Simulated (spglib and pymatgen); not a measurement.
```cif
data_Dy2O2S
_chemical_formula_sum 'Dy2 S1 O2'
_space_group_name_H-M_alt 'P-3m1'
_space_group_IT_number 164
_space_group_name_Hall '-P 3 2"'
_cell_length_a 3.78486
_cell_length_b 3.78486
_cell_length_c 6.58335
_cell_angle_alpha 90.000
_cell_angle_beta 90.000
_cell_angle_gamma 120.000
loop_
_atom_site_label
_atom_site_type_symbol
_atom_site_symmetry_multiplicity
_atom_site_Wyckoff_symbol
_atom_site_fract_x
_atom_site_fract_y
_atom_site_fract_z
_atom_site_occupancy
Dy1 Dy 2 d 0.33333 0.66667 0.28306 1
S1 S 1 a 0.00000 0.00000 0.00000 1
O1 O 2 d 0.66667 0.33333 0.37092 1
```

Task: Describe the stacking of atomic layers parallel to (100) and the surface mesh of an ideal cut.

Result: Surface mesh 3.785 Å × 6.583 Å, angle 90.0°, area 24.92 Å². The stacking repeats (up to a lateral shift) every 3.278 Å. Layers (atoms within 0.1 Å grouped), per mesh:

| layer | height (Å) | atoms | gap to next (Å) |
|---|---|---|---|
| 1 | 0.00 | S | 1.09 |
| 2 | 1.09 | Dy O | 1.09 |
| 3 | 2.19 | Dy O | 1.09 |

Structure: Materials Project mp-12669, relaxed with DFT. Worked out with spglib and pymatgen to 0.01 Å.
